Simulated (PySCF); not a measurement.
Gas-phase reaction: Pb2O2 + 2 Br2 → 2 PbBr2 + 2 O

Energies from PySCF, thermal terms from the rigid-rotor harmonic-oscillator model, ideal gas at 1 bar. † marks an energy on the PBE0/def2-TZVP geometry and frequencies; other levels use their own. CCSD(T) freezes the core. Open shells (unrestricted): O (multiplicity 3); the rest are closed-shell singlets. Spin-orbit splitting is ignored; it lowers the true energy and changes the entropy of O. B3LYP is the form with VWN-RPA correlation. Pb: scalar-relativistic def2 core potential, no spin-orbit coupling. Br: all electrons, no relativistic terms. Pb2O2: computed as isolated molecules; such fragments, hydroxides, amides, oligomers or adducts are transient or little studied in the gas. CCSD(T) isn't extrapolated to the basis-set limit. Warning, large T1 diagnostic: Pb2O2 (CCSD(T)/def2-SVP†, CCSD(T)/def2-TZVPP†).

```tsv
level	ΔH°(298 K), kJ
B3LYP/def2-TZVP†	302
BLYP/def2-TZVP†	?
CCSD(T)/def2-SVP†	203
CCSD(T)/def2-TZVPP†	300
M06-2X/def2-TZVP†	?
PBE0/def2-QZVP†	302
PBE0/def2-TZVP	?
```

Q: Fill in the missing entries.

A: 
- BLYP/def2-TZVP†, ΔH°(298 K), kJ: 377
- M06-2X/def2-TZVP†, ΔH°(298 K), kJ: 291
- PBE0/def2-TZVP, ΔH°(298 K), kJ: 286
